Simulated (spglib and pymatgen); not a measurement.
## BaLa2Fe2O7 in I4/mmm

Space group I4/mmm (No. 139); a = b = 4.0007 Å, c = 20.7578 Å, α = β = γ = 90.00°

```json
[
 {"atom": "Ba", "site": "2b", "symmetry": "4/mmm", "x": "0.0000", "y": "0.0000", "z": "0.5000"},
 {"atom": "La", "site": "4e", "symmetry": "4mm", "x": "0.0000", "y": "0.0000", "z": "0.3177"},
 {"atom": "Fe", "site": "4e", "symmetry": "4mm", "x": "0.0000", "y": "0.0000", "z": "0.0976"},
 {"atom": "O", "site": "4e", "symmetry": "4mm", "x": "0.0000", "y": "0.0000", "z": "0.2059"},
 {"atom": "O", "site": "8g", "symmetry": "2mm.", "x": "0.0000", "y": "0.5000", "z": "0.1071"},
 {"atom": "O", "site": "2a", "symmetry": "4/mmm", "x": "0.0000", "y": "0.0000", "z": "0.0000"}
]
```

Q: How many optical modes are there at Γ, of which symmetry, and which show in IR and Raman spectra?

A: Point group 4/mmm, 12 atoms in the primitive cell, 36 modes. Γ = 4A1g + B1g + 5Eg + 6A2u + B2u + 7Eu. Acoustic: A2u + Eu. IR active: 5A2u + 6Eu. Raman active: 4A1g + B1g + 5Eg. Silent: B2u. (Labels as in phonopy's character tables, standard setting.)

Q: State what symmetry allows for the dielectric, piezoelectric and elastic tensors.

A: Point group: 4/mmm
Centre of inversion: yes
Chiral (Sohncke) group: no
Spontaneous polarisation: forbidden
Dielectric tensor: 2 independent; non-zero ε11, ε22, ε33
Piezoelectric tensor: all zero
Elastic tensor: 6 independent; non-zero C11, C12, C13, C22, C23, C33, C44, C55, C66

(Cartesian frame: a along x, b in the xy plane; Voigt indices.)

Structure: Materials Project mp-1227917, relaxed with DFT. Worked out with spglib and pymatgen to 0.01 Å.
